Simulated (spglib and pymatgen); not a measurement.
Simulated powder pattern, Cu Kα1, λ = 1.54056 Å (kinematic, ideal powder, no thermal factors, no anomalous dispersion; the 14 strongest lines at most, above 1 %, up to 2θ = 90°):

| 2θ (°) | I/Imax (%) |
|---|---|
| 16.90 | 29 |
| 23.59 | 50 |
| 28.28 | 80 |
| 31.05 | 66 |
| 33.89 | 100 |
| 35.56 | 33 |
| 37.41 | 70 |
| 37.68 | 70 |
| 39.37 | 69 |
| 44.85 | 39 |
| 46.63 | 44 |
| 55.56 | 26 |
| 59.97 | 36 |
| 68.75 | 29 |

Pick the candidate that matches the pattern.
A. Tb(GeRu)2, I4/mmm (No. 139), a = b = 4.2380 Å, c = 9.8372 Å, α = β = γ = 90.00°
B. TbAlGe, Cmcm (No. 63), a = 4.0382 Å, b = 10.4853 Å, c = 5.7549 Å, α = β = γ = 90.00°
C. Tb(FeGe)2, I4/mmm (No. 139), a = b = 3.9249 Å, c = 10.8678 Å, α = β = γ = 90.00°
D. Tb3AlN, Pm-3m (No. 221), a = b = c = 4.7829 Å, α = β = γ = 90.00°

B, TbAlGe, Cmcm (No. 63), a = 4.0382 Å, b = 10.4853 Å, c = 5.7549 Å, α = β = γ = 90.00°

Other candidates: Tb3AlN, DFT-relaxed, Materials Project mp-1018638; Tb(GeRu)2, DFT-relaxed, Materials Project mp-21079; Tb(FeGe)2, DFT-relaxed, Materials Project mp-20264.

Coordinates from mp-1206233 of the Materials Project (computed, not measured). By spglib and pymatgen, symprec 0.01 Å.
